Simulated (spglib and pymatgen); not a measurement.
# Er3Ni7B2 structure problem

Data:

```yaml
crystal:
  lattice:
    - [5.00663, 0.00000, 0.00000]
    - [-2.50332, 4.33587, 0.00000]
    - [0.00000, 0.00000, 14.11959]
  atoms:
    - { symbol: Er, position: [0.66667, 0.33333, 0.96767] }
    - { symbol: Er, position: [0.33333, 0.66667, 0.03233] }
    - { symbol: Er, position: [0.33333, 0.66667, 0.46767] }
    - { symbol: Er, position: [0.66667, 0.33333, 0.53233] }
    - { symbol: Er, position: [0.33333, 0.66667, 0.25000] }
    - { symbol: Er, position: [0.66667, 0.33333, 0.75000] }
    - { symbol: Ni, position: [0.16539, 0.33078, 0.85162] }
    - { symbol: Ni, position: [0.83461, 0.66922, 0.14838] }
    - { symbol: Ni, position: [0.83461, 0.16539, 0.35162] }
    - { symbol: Ni, position: [0.16539, 0.83461, 0.64838] }
    - { symbol: Ni, position: [0.66922, 0.83461, 0.85162] }
    - { symbol: Ni, position: [0.33078, 0.16539, 0.14838] }
    - { symbol: Ni, position: [0.83461, 0.66922, 0.35162] }
    - { symbol: Ni, position: [0.16539, 0.33078, 0.64838] }
    - { symbol: Ni, position: [0.16539, 0.83461, 0.85162] }
    - { symbol: Ni, position: [0.83461, 0.16539, 0.14838] }
    - { symbol: Ni, position: [0.33078, 0.16539, 0.35162] }
    - { symbol: Ni, position: [0.66922, 0.83461, 0.64838] }
    - { symbol: Ni, position: [0.00000, 0.00000, 0.50000] }
    - { symbol: Ni, position: [0.00000, 0.00000, 0.00000] }
    - { symbol: B, position: [0.33333, 0.66667, 0.75000] }
    - { symbol: B, position: [0.66667, 0.33333, 0.25000] }
    - { symbol: B, position: [0.00000, 0.00000, 0.25000] }
    - { symbol: B, position: [0.00000, 0.00000, 0.75000] }
```

Find the space group, the conventional cell and the occupied Wyckoff positions.

Hexagonal, point group 6/mmm, Pearson symbol hP24; the primitive cell holds 24 atoms. Sites, in one of the equivalent choices of origin:

Space group P6₃/mmc (No. 194); a = b = 5.0066 Å, c = 14.1196 Å, α = β = 90.00°, γ = 120.00°

| atom | site | symmetry | x | y | z |
|---|---|---|---|---|---|
| Er | 4f | 3m. | 0.3333 | 0.6667 | 0.0323 |
| Er | 2c | -6m2 | 0.3333 | 0.6667 | 0.2500 |
| Ni | 12k | .m. | 0.3308 | 0.1654 | 0.1484 |
| Ni | 2a | -3m. | 0.0000 | 0.0000 | 0.0000 |
| B | 2d | -6m2 | 0.6667 | 0.3333 | 0.2500 |
| B | 2b | -6m2 | 0.0000 | 0.0000 | 0.2500 |

The structure is the DFT-relaxed one (GGA, GGA+U or r2SCAN) of Materials Project entry mp-17168. (spglib and pymatgen; tolerance 0.01 Å.)
